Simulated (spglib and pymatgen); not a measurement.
## DyMn12 in I4/mmm

Space group I4/mmm (No. 139); a = 8.9472 Å, b = 8.9472 Å, c = 5.1357 Å, α = 90.00°, β = 90.00°, γ = 90.00°

```json
[
 {"atom": "Dy", "site": "2a", "symmetry": "4/mmm", "x": "0.0000", "y": "0.0000", "z": "0.0000"},
 {"atom": "Mn", "site": "8j", "symmetry": "m2m.", "x": "0.0000", "y": "0.2244", "z": "0.5000"},
 {"atom": "Mn", "site": "8f", "symmetry": "..2/m", "x": "0.2500", "y": "0.2500", "z": "0.2500"},
 {"atom": "Mn", "site": "8i", "symmetry": "m2m.", "x": "0.0000", "y": "0.3537", "z": "0.0000"}
]
```

Question: How many optical modes are there at Γ, of which symmetry, and which show in IR and Raman spectra?

Answer: Point group 4/mmm, 13 atoms in the primitive cell, 39 modes. Γ = 2A1g + 2A2g + 2B1g + 2B2g + 2Eg + A1u + 5A2u + 2B1u + 3B2u + 8Eu. Acoustic: A2u + Eu. IR active: 4A2u + 7Eu. Raman active: 2A1g + 2B1g + 2B2g + 2Eg. Silent: 2A2g + A1u + 2B1u + 3B2u. (Labels as in phonopy's character tables, standard setting.)

The structure is the DFT-relaxed one (GGA, GGA+U or r2SCAN) of Materials Project entry mp-20656. (spglib and pymatgen; tolerance 0.01 Å.)
